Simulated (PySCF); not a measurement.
Gas-phase reaction: 2 Ge2H6 + H2 + C4H10 (isobutane) ⇌ 4 CH3GeH3

Method: PySCF energies plus ideal-gas RRHO corrections (1 bar). † marks an energy on the PBE0/def2-TZVP geometry and frequencies; other levels use their own. CCSD(T) freezes the core. 6-31G* has spherical d functions here. All species are closed-shell singlets. B3LYP is the form with VWN-RPA correlation. Ge: all electrons, no relativistic terms. CCSD(T) isn't extrapolated to the basis-set limit.

CCSD(T)/def2-SVP† gives ΔH°(298 K) = 0 kJ.

Problem. What do B3LYP/6-31G*, ωB97M-V/def2-TZVP†, PBE/def2-SVP give?

Solution. B3LYP/6-31G*: 3 kJ; ωB97M-V/def2-TZVP†: -19 kJ; PBE/def2-SVP: 0 kJ. For scale, ΔH°(298 K) is 0 kJ at this level, -19 kJ at ωB97M-V/def2-TZVP†, and runs from -43 to 8 kJ over the 17 levels computed.
